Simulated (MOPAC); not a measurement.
Input file for MOPAC: PM7 on C3H6OSi (SMILES C=C=CO[SiH3]).

```
PM7 1SCF PRECISE CHARGE=0 THREADS=1
C3H6OSi

C      2.01132355 1     0.50033414 1     0.61665327 1
C      1.15506894 1     0.28970385 1    -0.34085852 1
C      0.30383508 1     0.08036082 1    -1.30887580 1
O     -1.01702818 1    -0.25080122 1    -1.15553046 1
Si    -1.77794947 1    -0.44531039 1     0.31257325 1
H      2.16176943 1     1.48898458 1     1.03982369 1
H      2.61057029 1    -0.30390783 1     1.03287802 1
H      0.59511786 1     0.15725625 1    -2.34958120 1
H     -3.16905878 1    -0.79174916 1    -0.03377228 1
H     -1.72933232 1     0.80891973 1     1.09681003 1
H     -1.14431638 1    -1.53379078 1     1.08988001 1
```

The log:

```
*******************************************************************************
 **                                                                           **
 **                              MOPAC v23.2.5                                **
 **                                                                           **
 *******************************************************************************
 ** MOPAC's Digital Object Identifier: https://doi.org/10.5281/zenodo.6511958 **
 **                                                                           **
 ** Please cite the open-source release paper for use of this MOPAC version:  **
 ** J. E. Moussa and J. J. P. Stewart (2026)                                  **
 ** MOPAC: An open-source semiempirical molecular orbital program             **
 ** J. Open Source Softw., 11(119), 8025, https://doi.org/10.21105/joss.08025 **
 *******************************************************************************

                              PM7 CALCULATION RESULTS

 *******************************************************************************
 *  PM7        - The PM7 Hamiltonian to be used
 *
 *
 *
 *                 CHARGE ON SYSTEM = 0
 *
 *
 *
 *  PRECISE    - TIGHTER CRITERIA TO BE USED
 *  1SCF       - DO 1 SCF AND THEN STOP
 *  THREADS=1  - MULTI-THREADING NOT USED
 *  T=         - A TIME OF 172800.0 SECONDS REQUESTED
 *  DUMP=N     - RESTART FILE WRITTEN EVERY 7200.0 SECONDS REQUESTED
 *******************************************************************************
PM7 1SCF PRECISE CHARGE=0 THREADS=1
 C3H6OSi

   ATOM   CHEMICAL          X               Y               Z
  NUMBER   SYMBOL      (ANGSTROMS)     (ANGSTROMS)     (ANGSTROMS)

     1       C          2.01132355  *   0.50033414  *   0.61665327  *
     2       C          1.15506894  *   0.28970385  *  -0.34085852  *
     3       C          0.30383508  *   0.08036082  *  -1.30887580  *
     4       O         -1.01702818  *  -0.25080122  *  -1.15553046  *
     5      Si         -1.77794947  *  -0.44531039  *   0.31257325  *
     6       H          2.16176943  *   1.48898458  *   1.03982369  *
     7       H          2.61057029  *  -0.30390783  *   1.03287802  *
     8       H          0.59511786  *   0.15725625  *  -2.34958120  *
     9       H         -3.16905878  *  -0.79174916  *  -0.03377228  *
    10       H         -1.72933232  *   0.80891973  *   1.09681003  *
    11       H         -1.14431638  *  -1.53379078  *   1.08988001  *



          CARTESIAN COORDINATES

    NO.       ATOM           X           Y           Z

     1         C          2.0113      0.5003      0.6167
     2         C          1.1551      0.2897     -0.3409
     3         C          0.3038      0.0804     -1.3089
     4         O         -1.0170     -0.2508     -1.1555
     5        Si         -1.7779     -0.4453      0.3126
     6         H          2.1618      1.4890      1.0398
     7         H          2.6106     -0.3039      1.0329
     8         H          0.5951      0.1573     -2.3496
     9         H         -3.1691     -0.7917     -0.0338
    10         H         -1.7293      0.8089      1.0968
    11         H         -1.1443     -1.5338      1.0899

 General Reference for PM7:
 "Optimization of Parameters for Semiempirical Methods VI: More Modifications to the
 NDDO Approximations and Re-optimization of Parameters", J. J. P. Stewart, J. Mol. Mod., 1:32, 19 (2013)
 https://link.springer.com/article/10.1007/s00894-012-1667-x

           Empirical Formula: C3 H6 O Si  =    11 atoms



      MOLECULAR POINT GROUP   :   Cs


      RHF CALCULATION, NO. OF DOUBLY OCCUPIED LEVELS = 14


 -------------------------------------------------------------------------------
 PM7 1SCF PRECISE CHARGE=0 THREADS=1
 C3H6OSi



     1SCF WAS SPECIFIED, SO BFGS WAS NOT USED
     SCF FIELD WAS ACHIEVED


                              PM7 CALCULATION
                                                       MOPAC v23.2.5 Linux




          FINAL HEAT OF FORMATION =        -15.03263 KCAL/MOL =     -62.89651 KJ/MOL


          COSMO AREA              =        135.41 SQUARE ANGSTROMS
          COSMO VOLUME            =        126.32 CUBIC ANGSTROMS

          IONIZATION POTENTIAL    =          9.428006 EV
          HOMO LUMO ENERGIES (EV) =         -9.428  0.220
          NO. OF FILLED LEVELS    =         14
          MOLECULAR WEIGHT        =         86.1653         POINT GROUP:  Cs

          MOLECULAR DIMENSIONS (Angstroms)

            Atom       Atom       Distance
            H     9    H     7     5.89744
            H     8    H    11     4.02749
            H     6    H    11     2.26256


          SCF CALCULATIONS        =          1





   ATOM   CHEMICAL          X               Y               Z
  NUMBER   SYMBOL      (ANGSTROMS)     (ANGSTROMS)     (ANGSTROMS)

     1       C          2.01132355  *   0.50033414  *   0.61665327  *
     2       C          1.15506894  *   0.28970385  *  -0.34085852  *
     3       C          0.30383508  *   0.08036082  *  -1.30887580  *
     4       O         -1.01702818  *  -0.25080122  *  -1.15553046  *
     5      Si         -1.77794947  *  -0.44531039  *   0.31257325  *
     6       H          2.16176943  *   1.48898458  *   1.03982369  *
     7       H          2.61057029  *  -0.30390783  *   1.03287802  *
     8       H          0.59511786  *   0.15725625  *  -2.34958120  *
     9       H         -3.16905878  *  -0.79174916  *  -0.03377228  *
    10       H         -1.72933232  *   0.80891973  *   1.09681003  *
    11       H         -1.14431638  *  -1.53379078  *   1.08988001  *

                             CARTESIAN COORDINATES

   1    C        2.011323550     0.500334140     0.616653270
   2    C        1.155068940     0.289703850    -0.340858520
   3    C        0.303835080     0.080360820    -1.308875800
   4    O       -1.017028180    -0.250801220    -1.155530460
   5   Si       -1.777949470    -0.445310390     0.312573250
   6    H        2.161769430     1.488984580     1.039823690
   7    H        2.610570290    -0.303907830     1.032878020
   8    H        0.595117860     0.157256250    -2.349581200
   9    H       -3.169058780    -0.791749160    -0.033772280
  10    H       -1.729332320     0.808919730     1.096810030
  11    H       -1.144316380    -1.533790780     1.089880010


           Empirical Formula: C3 H6 O Si  =    11 atoms



      MOLECULAR POINT GROUP   :   Cs


                  EIGENVALUES
 -30.32672 -27.06628 -24.39102 -19.48672 -17.22481 -16.54113 -15.59327 -15.55371
 -14.28628 -12.89337 -12.22172 -11.97841 -10.76744  -9.42801   0.21961   1.10035
   1.21697   2.40258   2.50766   4.10906   5.29303   5.53188   5.79049   5.85640
   6.37181   7.65953  21.67305  21.84059  22.55215  22.65011  23.59729


              NET ATOMIC CHARGES AND DIPOLE CONTRIBUTIONS

  ATOM NO.   TYPE          CHARGE      No. of ELECS.   s-Pop       p-Pop       d-Pop
    1          C          -0.236149        4.2361     1.08722     3.14893
    2          C          -0.214342        4.2143     1.09639     3.11795
    3          C           0.164041        3.8360     1.07174     2.76422
    4          O          -0.539816        6.5398     1.76659     4.77323
    5         Si           0.186964        3.8130     0.91671     2.70431     0.19202
    6          H           0.157706        0.8423     0.84229
    7          H           0.157712        0.8423     0.84229
    8          H           0.170494        0.8295     0.82951
    9          H           0.062845        0.9372     0.93715
   10          H           0.045273        0.9547     0.95473
   11          H           0.045271        0.9547     0.95473
 DIPOLE           X         Y         Z       TOTAL
 POINT-CHG.     0.330     0.078     2.008     2.037
 HYBRID         0.165     0.043    -0.747     0.766
 SUM            0.495     0.121     1.261     1.361


          ATOMIC ORBITAL ELECTRON POPULATIONS

     Atom    s        px        py        pz      x^2-y^2     xz        z^2       yz        xy
    1  C   1.08722   1.02011   1.12524   1.00359
    2  C   1.09639   1.00480   1.11733   0.99581
    3  C   1.07174   0.77245   0.96352   1.02825
    4  O   1.76659   1.33591   1.82563   1.61169
    5 Si   0.91671   0.94506   1.06012   0.69913   0.03195   0.04022   0.04625   0.05774   0.01586
    6  H   0.84229
    7  H   0.84229
    8  H   0.82951
    9  H   0.93715
   10  H   0.95473
   11  H   0.95473

 **********************
 *                    *
 * JOB ENDED NORMALLY *
 *                    *
 **********************




 == MOPAC DONE ==
```

The run finished.

Cost: about 0.03 core-seconds (a rough figure).
